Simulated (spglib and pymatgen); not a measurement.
**Sm$_{2}$BiO$_{2}$ in I4/mmm**

Space group I4/mmm (No. 139); a = b = 3.953 Å, c = 13.774 Å, α = β = γ = 90.00°

```
atom  site  symmetry       x       y       z
----  ----  --------  ------  ------  ------
Sm      4e       4mm  0.0000  0.0000  0.3337
Bi      2a     4/mmm  0.0000  0.0000  0.0000
O       4d      -4m2  0.0000  0.5000  0.2500
```

### Question
How many optical modes are there at Γ, of which symmetry, and which show in IR and Raman spectra?

### Answer
Point group 4/mmm, 5 atoms in the primitive cell, 15 modes. Γ = A1g + B1g + 2Eg + 3A2u + 3Eu. Acoustic: A2u + Eu. IR active: 2A2u + 2Eu. Raman active: A1g + B1g + 2Eg. Silent: none. (Labels as in phonopy's character tables, standard setting.)

Coordinates from mp-1068843 of the Materials Project (computed, not measured). Worked out with spglib and pymatgen to 0.01 Å.
